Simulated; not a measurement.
# GeBrCl (2H monolayer (Janus)): the G0W0 gap against the k mesh

How dense a mesh does GW need for GeBrCl (2H monolayer (Janus)), and how does the time grow?

Main program and level: unnamed code; G0W0 on PBEsol, plane waves, PAW.

Report form: the programs' logs are mostly left out.

### Step 1. The structure

The cell holds 3 atoms: 1 Ge, 1 Cl and 1 Br. Cell: a = 3.775 Å, b = 3.775 Å, c = 30.000 Å, α = 90.0°, β = 90.0°, γ = 120.0°. Vacuum lies along c.

As a file:

```cif
data_structure
_symmetry_space_group_name_H-M 'P 1'
_symmetry_Int_Tables_number 1
_cell_length_a 3.7755
_cell_length_b 3.7755
_cell_length_c 30.0000
_cell_angle_alpha 90.000
_cell_angle_beta 90.000
_cell_angle_gamma 120.000
_cell_volume 370.34
loop_
_atom_site_label
_atom_site_type_symbol
_atom_site_fract_x
_atom_site_fract_y
_atom_site_fract_z
_atom_site_occupancy
Ge1 Ge 0.33333 0.66667 0.50301 1
Cl2 Cl 0.66667 0.33333 0.55634 1
Br3 Br 0.66667 0.33333 0.44366 1
```

The structure was relaxed with PBEsol. The runs that relaxed it are not among those shown. The default PAW set here is soft_2. Its files were made with PBE. The Coulomb interaction is cut off across the vacuum.

### Step 2. The 3×3×1 mesh

G0W0 replaces the xc potential by the self-energy, built once from these orbitals. Only a window of levels is corrected, while the sums run over the empty bands that the input names.

File input.yaml:

```yaml
crystal:
  lattice:
    - [3.7754930087, 0.0, 0.0]
    - [-1.8877465043, 3.2696728573, 0.0]
    - [0.0, 0.0, 30.0]
  atoms:
    - { symbol: Ge, position: [0.3333333333, 0.6666666667, 0.5030055401] }
    - { symbol: Cl, position: [0.6666666667, 0.3333333333, 0.5563359952] }
    - { symbol: Br, position: [0.6666666667, 0.3333333333, 0.4436640048] }
  periodic: [true, true, false]
kpoints:
  mp_grid: { grid: [3, 3, 1] }
hamiltonian:
  xc: pbesol
scf:
  occupations: { method: fixed }
gw:
  n_empty_bands: 228
  ecut_chi: 42.0
  qp_bands: [v2, c2]
  qp_kpoints: band_edges
  screening: { model: contour_deformation }
```

The run is started by

```sh
> dft run input.yaml --threads 8 --pin off --max-ram 13824MiB --backend cpu --events-out ev --progress --plain --runs-dir out
```

Wall time 9.4 s (8 threads of Arm Neoverse V2, shared host); peak memory 1.7 GiB; 60 s of CPU time.

Numbers from this step:

| Item | Value |
| --- | --- |
| bands summed | 242 |
| plane waves in the screening matrix | 181 |
| q-points in the mesh | 9 |
| G0W0 gap on the mesh | 4.239 eV |
| k of the valence top | 0.3333, 0.3333, 0 |
| k of the conduction bottom | 0.3333, 0.3333, 0 |
| starting gap on the mesh | 2.895 eV |
| Z at the valence top | 0.7489 |
| Z at the conduction bottom | 0.7696 |
| least direct G0W0 gap on the computed points | 4.239 eV |

The gap on the mesh goes from 2.89 eV to 4.24 eV, a correction of +1.34 eV. Between the two edge states, bare exchange in place of the xc potential would open the gap by 6.41 eV, and correlation takes back 5.07 eV.

### Step 3. The 6×6×1 mesh

A second mesh at equal bands and cutoff isolates the sampling error.

input.yaml: that of step 2 with these lines changed.

```diff
@@ -11,3 +11,3 @@
 kpoints:
-  mp_grid: { grid: [3, 3, 1] }
+  mp_grid: { grid: [6, 6, 1] }
 hamiltonian:
```

Wall time 30 s (8 threads); peak memory 3.5 GiB.

Numbers from this step:

```
bands summed                                 : 242
plane waves in the screening matrix          : 181
q-points in the mesh                         : 36
G0W0 gap on the mesh                         : 4.064 eV
k of the valence top                         : 0.1667, 0.1667, 0
k of the conduction bottom                   : 0, -0.5, 0
starting gap on the mesh                     : 2.625 eV
Z at the valence top                         : 0.7552
Z at the conduction bottom                   : 0.7807
least direct G0W0 gap on the computed points : 4.438 eV
```

Against the run with 3×3×1 mesh, 228 empty bands, screening to 42 eV, the gap moves by −0.18 eV, while the start moved by −0.27 eV. A band edge is found at another k point on this mesh.

### Step 4. The 9×9×1 mesh

input.yaml: that of step 3 with these lines changed.

```diff
@@ -11,3 +11,3 @@
 kpoints:
-  mp_grid: { grid: [6, 6, 1] }
+  mp_grid: { grid: [9, 9, 1] }
 hamiltonian:
```

Run time: 97 s. Hardware: 8 threads; peak memory 3.6 GiB.

This step gave:

| Quantity | Value |
| --- | --- |
| bands summed | 242 |
| plane waves in the screening matrix | 181 |
| G0W0 gap on the mesh | 4.079 eV |
| k of the valence top | 0.1111, 0.1111, 0 |
| k of the conduction bottom | 0, 0.4444, 0 |
| starting gap on the mesh | 2.596 eV |
| least direct G0W0 gap on the computed points | 4.456 eV |

Against the run with 6×6×1 mesh, 228 empty bands, screening to 42 eV, the gap moves by +0.015 eV, while the start moved by −0.03 eV. A band edge is found at another k point on this mesh.

### Step 5. The meshes together

Times are wall times on 8 threads of Arm Neoverse V2, shared host, good to a factor of about two.

```tsv
mesh	points	irreducible	start (eV)	G0W0 (eV)	shift (eV)	mean of 1 + 4πα/V (set by the cell height)	time
3×3×1	9	3	2.895	4.239	+1.345	1.75	9.4 s
6×6×1	36	7	2.625	4.064	+1.439	1.71	30 s
9×9×1	81	12	2.596	4.079	+1.483	1.71	97 s
```

### Step 6. Results

```yaml
3x3x1: 4.239 eV (shift +1.345)
6x6x1: 4.064 eV (shift +1.439)
9x9x1: 4.079 eV (shift +1.483)
settings: PBEsol start, 228 empty bands, 42 eV
```

**Reading.** The shift is +1.34 eV on 3×3×1 and +1.48 eV on 9×9×1. On 9×9×1 the edges lie at (0.111, 0.111, 0.000) and (0.000, 0.444, 0.000), on 6×6×1 at (0.167, 0.167, 0.000) and (0.000, 0.500, 0.000), so these two shifts belong to different pairs of states. The mean of 1 + 4πα/V (set by the cell height) ranges from 1.71 to 1.75 and ends at 1.71. On 9×9×1 the states that bound the G0W0 gap lie 2.643 eV apart in the start, so part of the shift is a change of edge. The starting gap changes too, by 0.30 eV, since the meshes hold different points and converge the density differently. From 9 to 81 points the time grows 10-fold. Bands and cutoff are modest here, so the values stand off the basis limit. The mesh in the plane is coarse for a sheet; gap and any exciton binding can still move on denser ones. The many-body steps are scalar-relativistic: spin-orbit coupling is not in them.

[Paths, hosts, dates, memory and timing lines, banners, echoed tables and standing remarks are left out of the program output.]

[Logs are printed without paths, hosts, clocks, repeated set-up lines and the standing remarks that a program may print on its own settings, such as how far it seeks lower states.]

[Runs of the session that timed out or met a known fault of the program may be left out.]

[Cells called generated may have been cut or substituted from an entry of the Crystallography Open Database or the Materials Project.]

[Hosts, paths, dates, database ids (printed as entryN), source tags and the programs' standing remarks are cut or masked in the printed files.]
